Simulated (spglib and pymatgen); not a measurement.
Space group Fm-3m (No. 225); a = b = c = 10.960 Å, α = β = γ = 90.00°

```csv
atom,site,symmetry,x,y,z
Cs,8c,-43m,0.2500,0.2500,0.2500
Na,4b,m-3m,0.5000,0.5000,0.5000
Sb,4a,m-3m,0.0000,0.0000,0.0000
Cl,24e,4m.m,0.0000,0.0000,0.2435
```

Task: How many optical modes are there at Γ, of which symmetry, and which show in IR and Raman spectra?

Result: Point group m-3m, 10 atoms in the primitive cell, 30 modes. Γ = A1g + Eg + T1g + 2T2g + 5T1u + T2u. Acoustic: T1u. IR active: 4T1u. Raman active: A1g + Eg + 2T2g. Silent: T1g + T2u. (Labels as in phonopy's character tables, standard setting.)

Coordinates from mp-989514 of the Materials Project (computed, not measured). Analysis: spglib and pymatgen, 0.01 Å.
